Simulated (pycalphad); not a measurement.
Source of the numbers: pycalphad with the COST 507 light-alloy database (1999); pressure 1 atm. The database dates from 1999; later assessments differ in places, in temperatures and in the compounds included. Diffusion is slow at the low end, where real alloys seldom reach equilibrium.

## Al-0.07Cu (at.%): equilibrium cooling sequence

```json
[
 {"T (K)": "933.1", "phases above": "LIQUID", "phases below": "FCC_A1 + LIQUID"},
 {"T (K)": "929.1", "phases above": "FCC_A1 + LIQUID", "phases below": "FCC_A1"},
 {"T (K)": "499.8", "phases above": "FCC_A1", "phases below": "ALCU_THETA + FCC_A1"}
]
```

Changes were sought between steps of 25 K, so a narrower field can be missed.

Database names, with the compositions (at.%) that they take in these runs: ALCU_THETA: Al 67 Cu 33. FCC_A1 is fcc.
